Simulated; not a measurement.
A self-consistent single point of InP (P1, 2 atoms in the cell) with the unnamed code.

Method: LDA (PW92), default PAW files made with PBE (plane waves; the unnamed code).

```
InP
1.0
    0.00000     2.95198     2.95198
    2.95198     0.00000     2.95198
    2.95198     2.95198     0.00000
In P
1 1
Direct
  0.99855   0.99934   0.99960
  0.25145   0.25066   0.25040
```

Reference input (self-consistent single point, DFT, PBE, plane waves, default PAW files): basis.ecutwfc = 420 eV; kpoints.mp_grid.grid = 8 8 8; hamiltonian.xc = pbe; hamiltonian.pseudopotentials = {kind: paw} (the program's default PAW files); scf.occupations.method = fermi_dirac; scf.occupations.width = 0.05 eV. This run's input differs from it in these lines:

Input for the unnamed code:
```diff
@@ -15,3 +15,3 @@
 hamiltonian:
-  xc: pbe
+  xc: lda
   pseudopotentials:
```

Log, with long lists cut:

```
SCF iter   1: F=—  HF=-6183.546314 eV  |F-HF|=—  |Δ(HF+E_count)|=         —  Δρ=8.08e-3  dr2=3.72e-2  ethr=1.77e-3  ⟨swp⟩=6.2  Hψ=22598  notcnv=0
all-band conjugate gradients solve this SCF's bands
preconditioner: auto → none
SCF iter   2: F=—  HF=-6183.533593 eV  |F-HF|=—  |Δ(HF+E_count)|=   1.27e-2  Δρ=2.83e-3  dr2=2.44e-3  ethr=2.07e-4  ⟨swp⟩=3.0  Hψ=7346  notcnv=0
SCF iter   3: F=—  HF=-6183.532949 eV  |F-HF|=—  |Δ(HF+E_count)|=   6.44e-4  Δρ=9.07e-4  dr2=4.19e-4  ethr=1.36e-5  ⟨swp⟩=2.0  Hψ=6172  notcnv=0
SCF iter   4: F=—  HF=-6183.532850 eV  |F-HF|=—  |Δ(HF+E_count)|=   9.90e-5  Δρ=2.84e-4  dr2=2.56e-5  ethr=2.33e-6  ⟨swp⟩=2.6  Hψ=4849  notcnv=0
SCF iter   5: F=—  HF=-6183.532846 eV  |F-HF|=—  |Δ(HF+E_count)|=   4.40e-6  Δρ=2.01e-5  dr2=2.43e-7  ethr=1.42e-7  ⟨swp⟩=2.4  Hψ=4806  notcnv=0
SCF iter   6: F=-6183.532846 eV  HF=-6183.532846 eV  |F-HF|=1.20e-8  |Δ(HF+E_count)|=   3.18e-8  Δρ=5.63e-6  dr2=1.67e-8  ethr=5.56e-10  ⟨swp⟩=7.2  Hψ=18219  notcnv=0
SCF 1 converged in 6 iterations: F = -6183.532846 eV  dr2 = 1.67e-8
Free energy (F): -6183.532846 eV
Internal energy: -6183.532749 eV  (E = F + TS)
E sigma→0 (E₀):  -6183.532797 eV
Entropy (-TS):   -0.000097 eV (-0.048 meV/atom)
Fermi energy:    6.684645 eV
--- Forces (eV/Å), atoms counted from 1 ---
  atom   1  In     0.04329080     0.07931779     0.09101591
  atom   2  P     -0.04329023    -0.07931931    -0.09101499
--- Stress (GPa, compression-positive) ---
       -2.559705      -0.258420      -0.225232
       -0.258420      -2.562116      -0.123101
       -0.225232      -0.123101      -2.563205
  P = ⅓ Tr σ = -2.5617 GPa (-25.617 kbar)
  The stress holds the Pulay correction. Without it, at fixed plane waves, as pw.x and ABINIT print it: P = -2.5957 GPa
```

The run converged in 6 iterations. Against the reference run the pressure goes from 1.78 to -2.56 GPa, the largest force goes from 0.134 to 0.128 eV/Å and the gap on the mesh goes from 0.560 to 0.325 eV.

The starting cell comes from a database of computed structures (which also holds hypothetical and non-ambient phases and stackings), without a prior relaxation at this level. Its atoms were displaced at random from the sites of space group no. 216. The unnamed code's pressure includes its estimate of the finite-basis (Pulay) stress.
